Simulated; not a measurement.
**Energy per area of a face: (10-10) film, 3 layers, bare**

Calculation: PBE (plane waves to 420 eV, PAW).

Against the bulk crystal on the same in-plane k-mesh (and the ending's molecule); atoms relaxed in the symmetry of the start, in-plane lattice held, smallest surface cell. Spin was allowed only where a name says so.

Spin-orbit coupling is left out.

| material | energy per area (J/m²) |
|---|---|
| ZnO (wurtzite) | ? |
| SiC (wurtzite, 2H) | 2.32 |
| BN (wurtzite, the less common polytype) | 1.85 |
| ZnS (wurtzite, the less common polytype) | ? |
| GaN (wurtzite) | 1.53 |
| AlN (wurtzite) | 2.10 |
| CdS (wurtzite) | 0.32 |

Problem. Fill in the missing entries.

Solution. 
- ZnO (wurtzite), energy per area (J/m²): 0.83
- ZnS (wurtzite, the less common polytype), energy per area (J/m²): 0.38
